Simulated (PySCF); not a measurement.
Gas-phase reaction: 3 GeHCl₃ ⇌ GeH₂ + HCl + 2 GeCl₄

Computed with PySCF (xtb for GFN2) and rigid-rotor harmonic-oscillator thermochemistry at 1 bar. † marks an energy on the PBE0/def2-TZVP geometry and frequencies; other levels use their own. All species are closed-shell singlets. Ge: all electrons, no relativistic terms. GeH₂: computed as isolated molecules; such fragments, hydroxides, amides, oligomers or adducts are transient or little studied in the gas.

GFN2-xTB gives ΔH°(298 K) = 211 kJ.

Question: What do HF/def2-TZVP†, ωB97X-V/def2-TZVP†, LDA/def2-TZVP† give?

Answer: HF/def2-TZVP†: 247 kJ; ωB97X-V/def2-TZVP†: 257 kJ; LDA/def2-TZVP†: 275 kJ. For scale, ΔH°(298 K) is 211 kJ at this level, 241 kJ at ωB97M-V/def2-TZVP†, and runs from 211 to 275 kJ over the 20 levels computed († marks an energy on the PBE0/def2-TZVP geometry).
